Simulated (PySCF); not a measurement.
Gas-phase reaction: 3 Ge(CH3)4 ⇌ 3 GeH3 + 3 H + 4 C3H6 (cyclic)

Energies from PySCF, thermal terms from the rigid-rotor harmonic-oscillator model, ideal gas at 1 bar. † marks an energy on the PBE0/def2-TZVP geometry and frequencies; other levels use their own. CCSD(T) freezes the core. 6-31G* has spherical d functions here. Open shells (unrestricted): GeH3 (multiplicity 2), H (multiplicity 2); the rest are closed-shell singlets. Ge: all electrons, no relativistic terms. GeH3: computed as isolated molecules; such fragments, hydroxides, amides, oligomers or adducts are transient or little studied in the gas. CCSD(T) isn't extrapolated to the basis-set limit. The harmonic model lacks anharmonicity and excited electronic states, which grow with temperature; levels with a mode under 35 cm⁻¹ are left out. Internal rotation in Ge(CH3)4 is treated as a harmonic vibration of one conformer, which makes the entropy rough.

ΔH° and ΔS° at 298 K: CCSD(T)/def2-SVP† 1701 kJ, 847 J/K; HF/6-31G* 1447 kJ, 862 J/K; HF/def2-TZVP† 1488 kJ, 847 J/K; r2SCAN/def2-TZVP† 1809 kJ, 847 J/K; ωB97M-V/def2-TZVP† 1840 kJ, 847 J/K.

With the heat capacities included, give log10 K (1 bar) at 500, 600, 800, 1000, 1600 K from CCSD(T)/def2-SVP†, HF/6-31G*, HF/def2-TZVP†, r2SCAN/def2-TZVP†, ωB97M-V/def2-TZVP†.


| T (K) | CCSD(T)/def2-SVP† | HF/6-31G* | HF/def2-TZVP† | r2SCAN/def2-TZVP† | ωB97M-V/def2-TZVP† |
|---|---|---|---|---|---|
| 500 | -133.7 | -106.4 | -111.5 | -145.0 | -148.2 |
| 600 | -104.3 | -81.4 | -85.8 | -113.7 | -116.4 |
| 800 | -67.6 | -50.3 | -53.8 | -74.7 | -76.7 |
| 1000 | -45.7 | -31.7 | -34.6 | -51.4 | -53.0 |
| 1600 | -13.2 | -4.1 | -6.2 | -16.7 | -17.7 |
